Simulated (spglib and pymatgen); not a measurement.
```
Nd7Al7Co6
1.0
   13.85096     0.00000     0.00000
    0.00000    13.85096     0.00000
    0.00000     0.00000     4.17515
Nd Al Co
14 14 12
Direct
  0.00000   0.00000   0.00000
  0.50000   0.50000   0.00000
  0.86850   0.36850   0.50000
  0.13150   0.63150   0.50000
  0.63150   0.86850   0.50000
  0.36850   0.13150   0.50000
  0.04770   0.26150   0.00000
  0.95230   0.73850   0.00000
  0.73850   0.04770   0.00000
  0.26150   0.95230   0.00000
  0.54770   0.23850   0.00000
  0.45230   0.76150   0.00000
  0.23850   0.45230   0.00000
  0.76150   0.54770   0.00000
  0.50000   0.00000   0.00000
  0.00000   0.50000   0.00000
  0.71440   0.21440   0.50000
  0.28560   0.78560   0.50000
  0.78560   0.71440   0.50000
  0.21440   0.28560   0.50000
  0.13890   0.09810   0.50000
  0.86110   0.90190   0.50000
  0.90190   0.13890   0.50000
  0.09810   0.86110   0.50000
  0.63890   0.40190   0.50000
  0.36110   0.59810   0.50000
  0.40190   0.36110   0.50000
  0.59810   0.63890   0.50000
  0.57340   0.07340   0.50000
  0.42660   0.92660   0.50000
  0.92660   0.57340   0.50000
  0.07340   0.42660   0.50000
  0.33530   0.28850   0.00000
  0.66470   0.71150   0.00000
  0.71150   0.33530   0.00000
  0.28850   0.66470   0.00000
  0.83530   0.21150   0.00000
  0.16470   0.78850   0.00000
  0.21150   0.16470   0.00000
  0.78850   0.83530   0.00000
```

Q: Reduce this cell to its standard setting and name the space group.

A: Tetragonal, point group 4/mmm, Pearson symbol tP40; the primitive cell holds 40 atoms. Sites, in one of the equivalent choices of origin:

Space group P4/mbm (No. 127); a = b = 13.8510 Å, c = 4.1752 Å, α = β = γ = 90.00°

| atom | site | symmetry | x | y | z |
|---|---|---|---|---|---|
| Nd | 2a | 4/m.. | 0.0000 | 0.0000 | 0.0000 |
| Nd | 4h | m.2m | 0.3685 | 0.1315 | 0.5000 |
| Nd | 8i | m.. | 0.0477 | 0.2615 | 0.0000 |
| Al | 2d | m.mm | 0.0000 | 0.5000 | 0.0000 |
| Al | 4h | m.2m | 0.2144 | 0.2856 | 0.5000 |
| Al | 8j | m.. | 0.1389 | 0.0981 | 0.5000 |
| Co | 4h | m.2m | 0.0734 | 0.4266 | 0.5000 |
| Co | 8i | m.. | 0.2115 | 0.1647 | 0.0000 |

Coordinates from mp-4983 of the Materials Project (computed, not measured). (spglib and pymatgen; tolerance 0.01 Å.)
